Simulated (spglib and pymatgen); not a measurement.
Space group P6₃/mmc (No. 194); a = 4.890 Å, b = 4.890 Å, c = 7.509 Å, α = 90.00°, β = 90.00°, γ = 120.00°

| atom | site | symmetry | x | y | z |
|---|---|---|---|---|---|
| Sm | 2a | -3m. | 0.0000 | 0.0000 | 0.0000 |
| Pb | 2c | -6m2 | 0.3333 | 0.6667 | 0.2500 |
| Au | 2d | -6m2 | 0.6667 | 0.3333 | 0.2500 |

### Question
Do the factor-group analysis of the Γ-point phonons.

### Answer
Point group 6/mmm, 6 atoms in the primitive cell, 18 modes. Γ = 2B1g + 2E2g + 3A2u + B2u + 3E1u + E2u. Acoustic: A2u + E1u. IR active: 2A2u + 2E1u. Raman active: 2E2g. Silent: 2B1g + B2u + E2u. (Labels as in phonopy's character tables, standard setting.)

The structure is the DFT-relaxed one (GGA, GGA+U or r2SCAN) of Materials Project entry mp-1019110. By spglib and pymatgen, symprec 0.01 Å.
